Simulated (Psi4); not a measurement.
ClO3Re (SMILES [O]=[Re](=[O])(=[O])[Cl]), singlet, geometry from GFN2-xTB (such geometries of metal compounds can be far from the true shape) (core potentials on Re); B3LYP/def2-SVP run with Psi4 1.11.

Psi4 was given this input:
```
memory 2 GB

molecule {
0 1
Re    0.16812656   -0.01347504   -0.11910118
O     1.15972568    1.26571270    0.26276853
O     0.90492451   -1.46700243    0.21226182
O    -0.32992847    0.06225496   -1.70391054
Cl   -1.55807447    0.12487682    1.10374294
}

set {
  basis def2-svp
}

energy('b3lyp')
print_variables()
```

Q: What does Psi4 print? Leave out banner, timings and long lists.

A: 
```
   => Loading Basis Set <=

    Name: DEF2-SVP
    Role: ORBITAL
    Keyword: BASIS

    !!!  WARNING: ECP capability is in beta. Please check occupations closely.  !!!

         ---------------------------------------------------------
                                   SCF
               by Justin Turney, Rob Parrish, Andy Simmonett
                          and Daniel G. A. Smith
                              RKS Reference
         ---------------------------------------------------------

  ==> Geometry <==

    Molecular point group: c1
    Full point group: C1

    Geometry (in Angstrom), charge = 0, multiplicity = 1:

       Center              X                  Y                   Z               Mass
    ------------   -----------------  -----------------  -----------------  -----------------
         RE           0.150732288975    -0.012080918719    -0.106779043197   186.955750100000
         O            1.142331408975     1.267106821281     0.275090666803    15.994914619570
         O            0.887530238975    -1.465608308719     0.224583956803    15.994914619570
         O           -0.347322741025     0.063649081281    -1.691588403197    15.994914619570
         CL          -1.575468741025     0.126270941281     1.116065076803    34.968852682000

  Running in c1 symmetry.

  Rotational constants: A =      0.13987  B =      0.07651  C =      0.07651 [cm^-1]
  Rotational constants: A =   4193.14722  B =   2293.57994  C =   2293.57994 [MHz]
  Nuclear repulsion =  285.660841118122107

  Charge       = 0
  Multiplicity = 1
  Electrons    = 56
  Nalpha       = 28
  Nbeta        = 28

  ==> Algorithm <==

  SCF Algorithm Type is DF.
  DIIS enabled.
  MOM disabled.
  Fractional occupation disabled.
  Guess Type is SAD.
  Energy threshold   = 1.00e-06
  Density threshold  = 1.00e-06
  Integral threshold = 1.00e-12

  ==> Primary Basis <==

  Basis Set: DEF2-SVP
    Blend: DEF2-SVP
    Number of shells: 38
    Number of basis functions: 92
    Number of Cartesian functions: 101
    Spherical Harmonics?: true
    Max angular momentum: 3

  Core potential: DEF2-SVP
    Number of shells: 4
    Number of ECP primitives: 10
    Number of ECP core electrons: 60
    Max angular momentum: 3

  ==> DFT Potential <==

   => LibXC <=

    Version 7.1.2
    S. Lehtola, C. Steigemann, M. J. T. Oliveira, and M. A. L. Marques,  SoftwareX 7, 1–5 (2018) (10.1016/j.softx.2017.11.002)

   => Composite Functional: B3LYP <=

[...]
   @DF-RKS iter   8:  -763.99567755722239   -1.42860e-04   3.36408e-04 ADIIS/DIIS
   @DF-RKS iter   9:  -763.99604902268447   -3.71465e-04   4.60761e-05 DIIS
   @DF-RKS iter  10:  -763.99605690550402   -7.88282e-06   6.36788e-06 DIIS
   @DF-RKS iter  11:  -763.99605706957641   -1.64072e-07   1.01246e-06 DIIS
   @DF-RKS iter  12:  -763.99605707320154   -3.62513e-09   7.61855e-08 DIIS
  Energy and wave function converged.

  ==> Post-Iterations <==

   Electrons on quadrature grid:
      Ntotal   =   56.0000085228 ; deviation = 8.523e-06

    Orbital Energies [Eh]
    ---------------------

    Doubly Occupied:

[...]
      28A     -0.360757

    Virtual:

[...]
      92A    504.084748

    Final Occupation by Irrep:
              A
    DOCC [    28 ]
    NA   [    28 ]
    NB   [    28 ]

  @DF-RKS Final Energy:  -763.99605707320154

   => Energetics <=

    Nuclear Repulsion Energy =            285.6608411181221072
    One-Electron Energy =               -1645.6514538984827141
    Two-Electron Energy =                 646.5807502328395913
    DFT Exchange-Correlation Energy =     -50.5861945256805399
    Empirical Dispersion Energy =           0.0000000000000000
    VV10 Nonlocal Energy =                  0.0000000000000000
    Total Energy =                       -763.9960570732015412

Computation Completed

Properties will be evaluated at   0.000000,   0.000000,   0.000000 [a0]

Properties computed using the SCF density matrix

 Multipole Moments:

 ------------------------------------------------------------------------------------
     Multipole            Electronic (a.u.)      Nuclear  (a.u.)        Total (a.u.)
 ------------------------------------------------------------------------------------

 L = 1.  Multiply by 2.5417464519 to convert [e a0] to [Debye]
 Dipole X            :         20.3165066          -20.9035325           -0.5870258
 Dipole Y            :         -1.6283488            1.6753801            0.0470313
 Dipole Z            :        -14.3922222           14.8081026            0.4158804
 Magnitude           :                                                    0.7209492

 ------------------------------------------------------------------------------------

  Variable Map:
  ----------------------------------------------------------------------------
[...]
  Array Variable Map:
  ----------------------------------------------------------------------------
[...]
[...]
```
